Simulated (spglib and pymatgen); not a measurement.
# Li₂Ga₇ in Cm

Space group Cm (No. 8); a = 12.1407 Å, b = 8.3754 Å, c = 7.3616 Å, α = γ = 90.00°, β = 115.28°

```tsv
atom	site	symmetry	x	y	z
Li	2a	m	0.1173	0.0000	0.4803
Li	4b	1	0.1816	0.2963	0.1111
Li	2a	m	0.3826	0.5000	0.5400
Ga	4b	1	0.4412	0.2572	0.2897
Ga	2a	m	0.2040	0.5000	0.8134
Ga	4b	1	0.0549	0.2444	0.7053
Ga	2a	m	0.2977	0.0000	0.1830
Ga	4b	1	0.3321	0.1574	0.5133
Ga	2a	m	0.4875	0.0000	0.8286
Ga	4b	1	0.1657	0.3402	0.4902
Ga	2a	m	0.0101	0.5000	0.1745
Ga	2a	m	0.0792	0.0000	0.9232
Ga	2a	m	0.4188	0.5000	0.0741
```

Question: Generate every atomic position in the conventional cell.

Answer: 36 atoms, in fractional coordinates:

```json
[
 {"atom": "Li", "x": "0.1173", "y": "0.0000", "z": "0.4803"},
 {"atom": "Li", "x": "0.6173", "y": "0.5000", "z": "0.4803"},
 {"atom": "Li", "x": "0.1816", "y": "0.2963", "z": "0.1111"},
 {"atom": "Li", "x": "0.1816", "y": "0.7037", "z": "0.1111"},
 {"atom": "Li", "x": "0.6816", "y": "0.2037", "z": "0.1111"},
 {"atom": "Li", "x": "0.6816", "y": "0.7963", "z": "0.1111"},
 {"atom": "Li", "x": "0.3826", "y": "0.5000", "z": "0.5400"},
 {"atom": "Li", "x": "0.8826", "y": "0.0000", "z": "0.5400"},
 {"atom": "Ga", "x": "0.4412", "y": "0.2572", "z": "0.2897"},
 {"atom": "Ga", "x": "0.4412", "y": "0.7428", "z": "0.2897"},
 {"atom": "Ga", "x": "0.9412", "y": "0.2428", "z": "0.2897"},
 {"atom": "Ga", "x": "0.9412", "y": "0.7572", "z": "0.2897"},
 {"atom": "Ga", "x": "0.2040", "y": "0.5000", "z": "0.8134"},
 {"atom": "Ga", "x": "0.7040", "y": "0.0000", "z": "0.8134"},
 {"atom": "Ga", "x": "0.0549", "y": "0.2444", "z": "0.7053"},
 {"atom": "Ga", "x": "0.0549", "y": "0.7556", "z": "0.7053"},
 {"atom": "Ga", "x": "0.5549", "y": "0.2556", "z": "0.7053"},
 {"atom": "Ga", "x": "0.5549", "y": "0.7444", "z": "0.7053"},
 {"atom": "Ga", "x": "0.2977", "y": "0.0000", "z": "0.1830"},
 {"atom": "Ga", "x": "0.7977", "y": "0.5000", "z": "0.1830"},
 {"atom": "Ga", "x": "0.3321", "y": "0.1574", "z": "0.5133"},
 {"atom": "Ga", "x": "0.3321", "y": "0.8426", "z": "0.5133"},
 {"atom": "Ga", "x": "0.8321", "y": "0.3426", "z": "0.5133"},
 {"atom": "Ga", "x": "0.8321", "y": "0.6574", "z": "0.5133"},
 {"atom": "Ga", "x": "0.4875", "y": "0.0000", "z": "0.8286"},
 {"atom": "Ga", "x": "0.9875", "y": "0.5000", "z": "0.8286"},
 {"atom": "Ga", "x": "0.1657", "y": "0.3402", "z": "0.4902"},
 {"atom": "Ga", "x": "0.1657", "y": "0.6598", "z": "0.4902"},
 {"atom": "Ga", "x": "0.6657", "y": "0.1598", "z": "0.4902"},
 {"atom": "Ga", "x": "0.6657", "y": "0.8402", "z": "0.4902"},
 {"atom": "Ga", "x": "0.0101", "y": "0.5000", "z": "0.1745"},
 {"atom": "Ga", "x": "0.5101", "y": "0.0000", "z": "0.1745"},
 {"atom": "Ga", "x": "0.0792", "y": "0.0000", "z": "0.9232"},
 {"atom": "Ga", "x": "0.5792", "y": "0.5000", "z": "0.9232"},
 {"atom": "Ga", "x": "0.4188", "y": "0.5000", "z": "0.0741"},
 {"atom": "Ga", "x": "0.9188", "y": "0.0000", "z": "0.0741"}
]
```

The structure is the DFT-relaxed one (GGA, GGA+U or r2SCAN) of Materials Project entry mp-1222769. Analysis: spglib and pymatgen, 0.01 Å.
